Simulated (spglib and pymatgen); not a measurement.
## DyMn4(CuO4)3: a form to analyse

An unreduced description of a crystal follows.

```
DyMn4(CuO4)3
1.0
    2.19582     9.97470     2.33411
   -2.00737     6.58466    -2.73768
    2.42073     8.46689     8.56609
Cu Dy Mn O
3 1 4 12
Direct
  0.65482   0.69017   0.38274
  0.15482   0.69017   0.38274
  0.15482   0.19017   0.38274
  0.65482   0.19017   0.38274
  0.65482   0.69017   0.88274
  0.15482   0.19017   0.88274
  0.65482   0.19017   0.88274
  0.15482   0.69017   0.88274
  0.73033   0.41654   0.77898
  0.95670   0.05816   0.38274
  0.35294   0.32218   0.38274
  0.14521   0.83179   0.72248
  0.95670   0.71842   0.38274
  0.91905   0.62406   0.98650
  0.14521   0.22803   0.72248
  0.57931   0.96380   0.98650
  0.16443   0.15231   0.04300
  0.16443   0.54855   0.04300
  0.35294   0.66192   0.38274
  0.39059   0.75628   0.77898
```

### Question
What is the symmetry of this crystal? Give space group, standard cell and sites.

### Answer
Cubic, point group m-3, Pearson symbol cI40; the primitive cell holds 20 atoms. Sites, in one of the equivalent choices of origin:

Space group Im-3 (No. 204); a = b = c = 7.4082 Å, α = β = γ = 90.00°

| atom | site | symmetry | x | y | z |
|---|---|---|---|---|---|
| Dy | 2a | m-3. | 0.0000 | 0.0000 | 0.0000 |
| Mn | 8c | .-3. | 0.2500 | 0.2500 | 0.2500 |
| Cu | 6b | mmm.. | 0.0000 | 0.0000 | 0.5000 |
| O | 24g | m.. | 0.0000 | 0.1699 | 0.3019 |

Structure: Materials Project mp-554375, relaxed with DFT. Analysis: spglib and pymatgen, 0.01 Å.
